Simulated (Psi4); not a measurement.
The aim was a calculation of C₇H₁₁O₂ (SMILES CC(C)(C)C(O)=C[C]=O), doublet (typed; the unrestricted solution is spin-contaminated), geometry from GFN2-xTB with Psi4 with HF/STO-3G.

Input for Psi4:
```
memory 2 GB

molecule {
0 2
C    -2.16952056   -0.96371238    0.07569488
C    -1.25439969    0.27222208    0.18296405
C    -1.54327689    1.00334319    1.50898963
C    -1.58299122    1.21910886   -0.97253139
C     0.18526337   -0.16518489    0.15311614
O     0.63958026   -1.02179992    1.13698647
C     1,13483401    0.21623438   -0.80453195
C     2.39937829   -0.17981805   -0.82337117
O     3.52317864   -0.50335577   -0.87960940
H    -3.21338014   -0.65910296    0.09842768
H    -1.98130486   -1.48850574   -0.85819613
H    -2.00572333   -1.66105997    0.89543191
H    -0.90692985    1.88084708    1.59864473
H    -1.36368815    0.36446254    2.37198138
H    -2.58227117    1.32346200    1.54023902
H    -1.42368423    0.73250252   -1.93159492
H    -0.97587916    2.11955417   -0.92186767
H    -2.62843824    1.51399166   -0.91415755
H    -0.08361825   -1.22081330    1.74040083
H     0.84712260    0.88274860   -1.60030702
}

set basis sto-3g
set reference uhf

energy('scf')
print_variables()
```

The log (banner, timings and long lists left out):

```
Traceback (most recent call last):
  File "psi4", line 375, in <module>
  File "<string>", line 15, in <module>
  File "site-packages/psi4/driver/molutil.py", line 285, in geometry
  File "site-packages/qcelemental/molparse/from_string.py", line 263, in from_string
  File "site-packages/qcelemental/molparse/from_string.py", line 237, in from_string
  File "site-packages/qcelemental/molparse/from_string.py", line 218, in parse_as_psi4_ish

qcelemental.exceptions.MoleculeFormatError: Unprocessable Molecule remnants under [psi4, xyz, xyz+, psi4+]:
C     1,13483401    0.21623438   -0.80453195

Printing out the relevant lines from the Psithon --> Python processed input file:
    from psi4.driver.wrapper_database import database, db, DB_RGT, DB_RXN
    from psi4.driver.wrapper_autofrag import auto_fragments
    psi4_io = core.IOManager.shared_object()
    core.set_memory_bytes(2000000000)

--> geometry("""
    0 2
    C    -2.16952056   -0.96371238    0.07569488
    C    -1.25439969    0.27222208    0.18296405
    C    -1.54327689    1.00334319    1.50898963
    C    -1.58299122    1.21910886   -0.97253139

!------------------------------------------------------------------!
!                                                                  !
!  Unprocessable Molecule remnants under [psi4, xyz, xyz+, psi4+]: !
! C     1,13483401    0.21623438   -0.80453195                     !
!                                                                  !
!------------------------------------------------------------------!
```

**Question.** Diagnose this run.

**Answer.** A coordinate of atom 7 has a decimal comma. The program stops before any SCF cycle: `qcelemental.exceptions.MoleculeFormatError: Unprocessable Molecule remnants under [psi4, xyz, xyz+, psi4+]:`. Mend: use a decimal point.
```diff
-C     1,13483401    0.21623438   -0.80453195
+  C     1.13483401    0.21623438   -0.80453195
```
The mended run converges to -415.84459 Eh.
